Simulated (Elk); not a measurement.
Input and output of a self-consistent single point for Al (Fm-3m, 1 atom in the cell) (Elk).

Method: PBEsol, all-electron FP-LAPW, Elk's shipped species files, APW+lo basis with extra local orbitals (Elk).

```
CELL_PARAMETERS angstrom
      0.00000     2.03107     2.03107
      2.03107     0.00000     2.03107
      2.03107     2.03107     0.00000
ATOMIC_POSITIONS crystal
  Al 0.00000 0.00000 0.00000
```

Reference input (self-consistent single point, DFT, PBEsol, all-electron FP-LAPW, Elk's shipped species files, APW+lo basis with extra local orbitals): xctype = 22; rgkmax = 8; stype = 3; swidth = 0.00367493 Ha; ngridk = 10 10 10; gmaxvr = 14 1/bohr; nxlo = 2; lorbcnd = true; lmaxi = 2. This run's input differs from it in these lines:

```diff
@@ -17,2 +17,5 @@
   .true.
+
+rmtscf
+  0.9
```

Log, with long lists cut:

```
│ Self-consistent loop started │
│ Loop number : 1 │
 total energy                :     -242.362516892
│ Loop number : 2 │
 total energy                :     -242.364161907
RMS change in Kohn-Sham potential (target) :   0.7149620627     (  0.1000000000E-05)
Absolute change in total energy (target)   :   0.1645015613E-02 (  0.1000000000E-03)
│ Loop number : 3 │
 total energy                :     -242.397601352
RMS change in Kohn-Sham potential (target) :   0.3647725666     (  0.1000000000E-05)
Absolute change in total energy (target)   :   0.3385069864E-01 (  0.1000000000E-03)
│ Loop number : 4 │
   [... lines left out ...]
Absolute change in total energy (target)   :   0.1679838555E-03 (  0.1000000000E-03)
│ Loop number : 11 │
 total energy                :     -242.367650280
RMS change in Kohn-Sham potential (target) :   0.2017310763E-05 (  0.1000000000E-05)
Absolute change in total energy (target)   :   0.2441400315E-04 (  0.1000000000E-03)
│ Loop number : 12 │
 total energy                :     -242.367648902
RMS change in Kohn-Sham potential (target) :   0.6276508246E-06 (  0.1000000000E-05)
Absolute change in total energy (target)   :   0.4725526196E-05 (  0.1000000000E-03)
Convergence targets achieved

│ Loop number : 13 │

Energies :
 Fermi                       :     0.274183819859
 total energy                :     -242.367647757

Density of states at Fermi energy :    18.24634180
 (states/Hartree/unit cell)

Estimated indirect band gap :   0.1882543106E-02
 from k-point     47 to k-point     42
Estimated direct band gap   :   0.5168469238E-01
 at k-point     43

Charges :
 core                        :    4.000000000
 valence                     :    9.000000000
 interstitial                :    2.170947375
 muffin-tins (core leakage)
  species :    1 (Al)
   atom    1                 :    10.82905263     (  0.1513145595E-02)
 total in muffin-tins        :    10.82905263
 total calculated charge     :    12.99336825
 total charge                :    13.00000000
 error                       :   0.6631745339E-02

│ Self-consistent loop stopped │
```

The run converged in 13 iterations. The count includes the last loop, which Elk runs after its targets are met. Against the reference run the free energy rises by 2.0 meV/atom.

The starting cell has typed, rounded lattice constants, without a prior relaxation at this level. Its lattice was rescaled by up to half a per cent. Values depend on the basis (sphere radii, cutoffs, local orbitals), which need not be converged. The log's line on a gap gives a spacing of levels on this mesh, which the program prints for metals too.
